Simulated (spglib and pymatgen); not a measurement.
## ZrZn2 in Fd-3m

Space group Fd-3m, origin choice 1 (No. 227); a = b = c = 7.357 Å, α = β = γ = 90.00°

```json
[
 {"atom": "Zr", "site": "8b", "symmetry": "-43m", "x": "0.5000", "y": "0.5000", "z": "0.5000"},
 {"atom": "Zn", "site": "16c", "symmetry": ".-3m", "x": "0.1250", "y": "0.1250", "z": "0.1250"}
]
```

All Zn atoms are moved by 0.15 Å along [001], the rest is kept.

### Question
What space group results, and how do the sites split?

### Answer
Tetragonal, point group 4mm (order 8, from 48), Pearson symbol tI12. (No energy is implied.) Sites in one of the equivalent settings:

Space group I4₁md (No. 109); a = b = 5.2022 Å, c = 7.3571 Å, α = β = γ = 90.00°

```json
[
 {"atom": "Zr", "site": "4a", "symmetry": "2mm.", "x": "0.0000", "y": "0.0000", "z": "0.5000"},
 {"atom": "Zn", "site": "8b", "symmetry": ".m.", "x": "0.0000", "y": "0.2500", "z": "0.1046"}
]
```

The structure is the DFT-relaxed one (GGA, GGA+U or r2SCAN) of Materials Project entry mp-1401. (spglib and pymatgen; tolerance 0.01 Å.)
